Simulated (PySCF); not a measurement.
Gas-phase reaction: Ge3H8 + Cl2 + HCl = 3 GeH3Cl

Computed with PySCF and rigid-rotor harmonic-oscillator thermochemistry at 1 bar. † marks an energy on the PBE0/def2-TZVP geometry and frequencies; other levels use their own. MP2 and CCSD(T) freeze the core. 6-31G* has spherical d functions here. All species are closed-shell singlets. Ge: all electrons, no relativistic terms. MP2 isn't extrapolated to the basis-set limit; its ΔH°(298 K) is -344.5 kJ in def2-SVP and -327.9 kJ in def2-TZVPP. CCSD(T) isn't extrapolated to the basis-set limit. The harmonic model lacks anharmonicity and excited electronic states, which grow with temperature; levels with a mode under 35 cm⁻¹ are left out. Internal rotation in Ge3H8 is treated as a harmonic vibration of one conformer, which makes the entropy rough.

```
level               ΔE electronic, kJ  ΔH°(298 K), kJ  ΔS°(298 K), J/K  ΔG°(1600 K), kJ
------------------  -----------------  --------------  ---------------  ---------------
BLYP/def2-TZVP†                  -299            -296               -4             -267
CCSD(T)/def2-SVP†                -329            -327               -4             -297
HF/6-31G*                        -392            -389               -2             -361
MP2/def2-SVP†                    -347            -344               -4             -315
MP2/def2-TZVPP†                  -330            -328               -4             -298
PBE/def2-SVP                     -307            -305               -7             -271
PBE0/def2-QZVP†                  -305            -303               -4             -273
PBE0/def2-SVP†                   -327            -325               -4             -295
ωB97M-V/def2-TZVP†               -320            -318               -4             -288
ωB97X-V/def2-TZVP†               -326            -324               -4             -294
```
ΔH° is lowest at HF/6-31G* and highest at BLYP/def2-TZVP†. No reference value is set beside these.
